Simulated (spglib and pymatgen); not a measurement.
```
CELL_PARAMETERS angstrom
      7.35154     0.00000     0.00000
     -3.67577     6.36662     0.00000
      0.00000     0.00000     7.40606
ATOMIC_POSITIONS crystal
  Zr 0.40445 0.01888 0.25000
  Zr 0.61443 0.59555 0.25000
  Zr 0.98112 0.38557 0.25000
  Zr 0.01888 0.40445 0.75000
  Zr 0.59555 0.61443 0.75000
  Zr 0.38557 0.98112 0.75000
  Sn 0.27038 0.27038 0.50000
  Sn 0.00000 0.72962 0.00000
  Sn 0.72962 0.00000 0.50000
  Sn 0.27038 0.27038 0.00000
  Sn 0.00000 0.72962 0.50000
  Sn 0.72962 0.00000 0.00000
  Ir 0.66667 0.33333 0.53854
  Ir 0.66667 0.33333 0.96146
  Ir 0.33333 0.66667 0.03854
  Ir 0.33333 0.66667 0.46146
  Ir 0.00000 0.00000 0.75000
  Ir 0.00000 0.00000 0.25000
```

**Question.** Reduce this cell to its standard setting and name the space group.

**Answer.** Hexagonal, point group -6m2, Pearson symbol hP18; the primitive cell holds 18 atoms. Sites, in one of the equivalent choices of origin:

Space group P-62c (No. 190); a = 7.352 Å, b = 7.352 Å, c = 7.406 Å, α = 90.00°, β = 90.00°, γ = 120.00°

```tsv
atom	site	symmetry	x	y	z
Zr	6h	m..	0.4045	0.0189	0.2500
Sn	6g	.2.	0.2704	0.2704	0.0000
Ir	4f	3..	0.3333	0.6667	0.0385
Ir	2b	-6..	0.0000	0.0000	0.2500
```

Coordinates from mp-607139 of the Materials Project (computed, not measured). Worked out with spglib and pymatgen to 0.01 Å.
